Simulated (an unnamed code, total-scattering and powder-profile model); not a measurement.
# Ga3Mo: reading the sample from its peak shapes and positions

Space group I4/mmm (no. 139), a = 3.7957 Å, c = 8.5619 Å.

| site | atom | x | y | z |
| --- | --- | --- | --- | --- |
| 2a | Mo | 0 | 0 | 0 |
| 4d | Ga | 1/2 | 0 | 1/4 |
| 2b | Ga | 1/2 | 1/2 | 0 |

The structure is made up (other elements in a known structure type) and was relaxed with DFT (PBE) in that symmetry; it need not be stable.

Simulated profile: kinematic lines, pseudo-Voigt shape with a Gaussian part from the instrument and a Lorentzian part 0.9λ/(D cos θ) + 4ε tan θ from the sample; no absorption or asymmetry.

Set-up: Cu Kα1+Kα2 X-rays, λ = 1.5406 Å (Kα1); 5° to 105° in steps of 0.02°; instrument width H² = U tan²θ + V tan θ + W with U = 0.0205, V = -0.0059, W = 0.00608 deg²; strongest peak 30000 counts, Poisson noise, background 0.5 % of it at low angle.

Reference scan (large, strain-free, randomly oriented crystallites), peaks as picked:

```tsv
2θ (°)	height	FWHM (°)
20.743	1.1	0.108
25.659	2.3	0.120
39.602	100.0	0.099
39.696	50.1	0.015
42.184	19.7	0.097
42.292	10.0	0.034
47.893	25.0	0.094
48.019	12.7	0.048
65.700	14.5	0.106
65.886	7.0	0.082
70.059	5.4	0.112
70.259	2.8	0.085
75.376	7.8	0.119
75.593	3.9	0.098
83.593	10.0	0.134
83.848	5.0	0.113
85.293	4.8	0.133
85.556	2.3	0.114
92.075	0.9	0.158
```

Second sample, same set-up:

```
2θ (°)  height  FWHM (°)
20.749     1.5     0.156
25.668     3.1     0.177
33.375     0.6     0.229
39.617   100.0     0.256
42.209    19.3     0.271
47.907    22.4     0.309
65.721    10.7     0.433
70.111     3.9     0.469
75.431     5.6     0.524
83.620     6.9     0.599
85.324     3.4     0.525
92.167     0.6     0.619
```

Picked widths are read at half the prominence, so those of peaks with close neighbours or at the end of the range are artefacts.

With this source every line has a Kα2 partner of half the height 0.285° tan θ higher; where the pair is resolved both are picked and the widths read narrow. Widths of the Kα1 components of isolated lines, as a doublet fit would give them without noise (reference, second sample): 101 0.076° and 0.146°, 112 0.081° and 0.200°, 004 0.083° and 0.211°, 200 0.087° and 0.237°, 204 0.104° and 0.330°, 220 0.110° and 0.357°, 116 0.117° and 0.391°, 312 0.131° and 0.450°, 224 0.134° and 0.463°.

**Question.** What is different about the second sample, and by how much?

The peaks are wider. Take the Kα1 widths H, against H₀ of the reference:

| hkl | 2θ (°) | H (°) | H₀ (°) | β cos θ (10⁻³) | 4 sin θ |
| --- | --- | --- | --- | --- | --- |
| 101 | 25.65 | 0.146 | 0.076 | 1.808 | 0.888 |
| 112 | 39.60 | 0.200 | 0.081 | 2.738 | 1.355 |
| 004 | 42.18 | 0.211 | 0.083 | 2.907 | 1.439 |
| 200 | 47.89 | 0.237 | 0.087 | 3.272 | 1.624 |
| 204 | 65.70 | 0.330 | 0.104 | 4.363 | 2.170 |
| 220 | 70.06 | 0.357 | 0.110 | 4.615 | 2.296 |
| 116 | 75.38 | 0.391 | 0.117 | 4.914 | 2.445 |
| 312 | 83.59 | 0.450 | 0.131 | 5.355 | 2.666 |
| 224 | 85.29 | 0.463 | 0.134 | 5.444 | 2.710 |

With β = H − H₀²/H in radians, a Williamson–Hall line β cos θ = 0.9λ/D + 4ε sin θ has intercept 0.034×10⁻³ and slope 1.996×10⁻³, so no size broadening shows and ε ≈ 0.0020.

The simulation used microstrain 0.002.

The run (unnamed code, cell relaxation, PBE, Ga3Mo, 4 atoms, k-mesh 10×10×10, cutoff 420 eV) took 15 s on 4 threads of Arm Neoverse V2, shared host.

[Logs are printed without paths, hosts, clocks, repeated set-up lines and the standing remarks that a program may print on its own settings, such as how far it seeks lower states.]

[A formula made up here can match a known compound.]
